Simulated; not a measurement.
**Habitual settings against a tight run: Ti3Sn (P1, 8 atoms in the cell)**

Self-consistent single point.

```
Ti3Sn
1.0
    5.91218     0.00000     0.00000
   -2.95609     5.12010     0.00000
    0.00000     0.00000     4.75622
Ti Sn
6 2
Direct
  0.16305   0.32688   0.74924
  0.83702   0.67311   0.25659
  0.84150   0.16724   0.24842
  0.16809   0.84294   0.75073
  0.67296   0.82913   0.74506
  0.32291   0.16479   0.24751
  0.66055   0.33282   0.74826
  0.33393   0.66309   0.25421
```

Level of theory: PBEsol, PAW files made with PBE (plane waves).

Base settings: basis.ecutwfc = 420 eV; kpoints.mp_grid.grid = 4 4 5; hamiltonian.xc = pbesol; hamiltonian.pseudopotentials = {kind: paw} (the program's default PAW files); scf.occupations.method = cold; scf.occupations.width = 0.1 eV.

Tight run (finer mesh or higher cutoff; not a proven limit): basis.ecutwfc: 420 eV → 590 eV; kpoints.mp_grid.grid: 4 4 5 → 6 6 7; scf.convergence.dr2_threshold: default (1e-07 eV) → 1e-09 eV. It gave Fermi level (on the code's own zero) 13.88 eV; pressure -4.12 GPa; largest force (vector length) 0.453 eV/Å.

Quick runs, as changes from the base:
- A: the base itself
- B: kpoints.mp_grid.grid: 4 4 5 → 4 4 4; scf.occupations.method: cold → gaussian; scf.occupations.width: 0.1 eV → 0.5 eV; scf.convergence.dr2_threshold: default (1e-07 eV) → 0.001 eV
- C: basis.ecutwfc: 420 eV → 250 eV; kpoints.mp_grid.grid: 4 4 5 → 1 1 1; width narrowed by the program to 0.0879 eV
- D: basis.ecutwfc: 420 eV → 210 eV; kpoints.mp_grid.grid: 4 4 5 → 2 2 2
- E: basis.ecutwfc: 420 eV → 335 eV; kpoints.mp_grid.grid: 4 4 5 → 2 2 2

Energies are extrapolated to zero smearing width, which holds to low order in the width alone.

The count of work is k-points × plane waves × bands × iterations; it is no time. 

Pressures in the table are the program's without its Pulay estimate, at a fixed set of plane waves; the tight run's value above holds the estimate.

The starting cell comes from a database of computed structures (which also holds hypothetical and non-ambient phases and stackings), without a prior relaxation at this level. Its atoms were displaced at random from the sites of space group no. 194. Spin polarisation is off. In the base run, with a pressure of about -4 GPa the cell is away from its equilibrium volume at this level.

```
run  energy less tight (meV/atom)  pressure less tight (GPa)  largest miss in a force vector (eV/Å)  count of work / tight
---  ----------------------------  -------------------------  -------------------------------------  ---------------------
A                            -0.8                      -0.09                                  0.054                   0.16
B                             5.6                       0.81                                  0.086                   0.10
C                           327.3                     -31.70                                  0.994                 0.0021
D                          2270.3                    -107.48                                  0.539                  0.012
E                            -1.2                      -0.87                                  0.360                  0.021
```

Among the runs at the tight run's level, the energy misses run from 0.8 to 2270.3 meV/atom.

Left out of this page: 1 run of the series outside the window shown, repeating another row's setting, or not comparable.

Keys are those of the program.
